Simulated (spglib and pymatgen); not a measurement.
This cell was written in a non-standard basis with a shifted origin.

```cif
data_Br16Fe4Rb4
_chemical_formula_sum 'Br16 Fe4 Rb4'
_space_group_name_H-M_alt 'P 1'
_space_group_IT_number 1
_cell_length_a 12.41105
_cell_length_b 7.53174
_cell_length_c 15.48336
_cell_angle_alpha 90.000
_cell_angle_beta 59.577
_cell_angle_gamma 127.363
loop_
_space_group_symop_operation_xyz
  'x, y, z'
loop_
_atom_site_label
_atom_site_type_symbol
_atom_site_fract_x
_atom_site_fract_y
_atom_site_fract_z
_atom_site_occupancy
Br1 Br 0.71508 0.32709 0.87749 1
Br2 Br 0.17376 0.53813 0.84341 1
Br3 Br 0.13777 0.00214 0.75420 1
Br4 Br 0.71508 0.83181 0.87749 1
Br5 Br 0.37234 0.98435 0.37749 1
Br6 Br 0.55074 0.16747 0.54183 1
Br7 Br 0.20800 0.32001 0.04183 1
Br8 Br 0.37234 0.48907 0.37749 1
Br9 Br 0.98182 0.34619 0.34341 1
Br10 Br 0.19623 0.06060 0.25420 1
Br11 Br 0.72685 0.09122 0.66512 1
Br12 Br 0.78531 0.14968 0.16512 1
Br13 Br 0.20800 0.82473 0.04183 1
Br14 Br 0.74932 0.61369 0.07591 1
Br15 Br 0.94126 0.80563 0.57591 1
Br16 Br 0.55074 0.66275 0.54183 1
Fe1 Fe 0.70878 0.07315 0.52208 1
Fe2 Fe 0.83362 0.69799 0.89724 1
Fe3 Fe 0.21430 0.07867 0.39724 1
Fe4 Fe 0.08946 0.45383 0.02208 1
Rb1 Rb 0.44031 0.80468 0.14196 1
Rb2 Rb 0.11817 0.48254 0.64196 1
Rb3 Rb 0.48277 0.34714 0.77736 1
Rb4 Rb 0.80491 0.66928 0.27736 1
```

**Question.** Find the space group, the conventional cell and the occupied Wyckoff positions.

**Answer.** Orthorhombic, point group mmm, Pearson symbol oP24; the primitive cell holds 24 atoms. Sites, in one of the equivalent choices of origin:

Space group Pnma (No. 62); a = 11.934 Å, b = 7.532 Å, c = 9.864 Å, α = β = γ = 90.00°

```
atom  site  symmetry       x       y       z
----  ----  --------  ------  ------  ------
Rb      4c       .m.  0.1823  0.2500  0.6611
Fe      4c       .m.  0.0624  0.2500  0.1903
Br      4c       .m.  0.3837  0.2500  0.4040
Br      4c       .m.  0.2055  0.2500  0.0292
Br      8d         1  0.0822  0.5024  0.3286
```

The structure is the DFT-relaxed one (GGA, GGA+U or r2SCAN) of Materials Project entry mp-1209606. Analysis: spglib and pymatgen, 0.01 Å.
